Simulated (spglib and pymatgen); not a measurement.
```cif
data_O24Pb12S4
_chemical_formula_sum 'Pb12 S4 O24'
_space_group_name_H-M_alt 'Cmcm'
_space_group_IT_number 63
_space_group_name_Hall '-C 2c 2'
_cell_length_a 10.39005
_cell_length_b 12.37428
_cell_length_c 6.03183
_cell_angle_alpha 90.000
_cell_angle_beta 90.000
_cell_angle_gamma 90.000
loop_
_atom_site_label
_atom_site_type_symbol
_atom_site_symmetry_multiplicity
_atom_site_Wyckoff_symbol
_atom_site_fract_x
_atom_site_fract_y
_atom_site_fract_z
_atom_site_occupancy
Pb1 Pb 4 c 0.00000 0.10092 0.25000 1
Pb2 Pb 8 g 0.23265 0.41043 0.25000 1
S1 S 4 c 0.00000 0.65140 0.25000 1
O1 O 8 g 0.38106 0.08106 0.25000 1
O2 O 8 e 0.14340 0.00000 0.00000 1
O3 O 8 f 0.00000 0.71845 0.04688 1
```

**Question.** Do the factor-group analysis of the Γ-point phonons.

**Answer.** Point group mmm, 20 atoms in the primitive cell, 60 modes. Γ = 9Ag + 9B1g + 5B2g + 7B3g + 4Au + 8B1u + 10B2u + 8B3u. Acoustic: B1u + B2u + B3u. IR active: 7B1u + 9B2u + 7B3u. Raman active: 9Ag + 9B1g + 5B2g + 7B3g. Silent: 4Au. (Labels as in phonopy's character tables, standard setting.)

**Question.** State what symmetry allows for the dielectric, piezoelectric and elastic tensors.

**Answer.** 
```
Item                                                                                   Result
------------------------  -------------------------------------------------------------------
Point group                                                                               mmm
Centre of inversion                                                                       yes
Chiral (Sohncke) group                                                                     no
Spontaneous polarisation                                                            forbidden
Dielectric tensor                                       3 independent; non-zero ε11, ε22, ε33
Piezoelectric tensor                                                                 all zero
Elastic tensor            9 independent; non-zero C11, C12, C13, C22, C23, C33, C44, C55, C66
```

(Cartesian frame: a along x, b in the xy plane; Voigt indices.)

Coordinates from mp-22577 of the Materials Project (computed, not measured). Analysis: spglib and pymatgen, 0.01 Å.
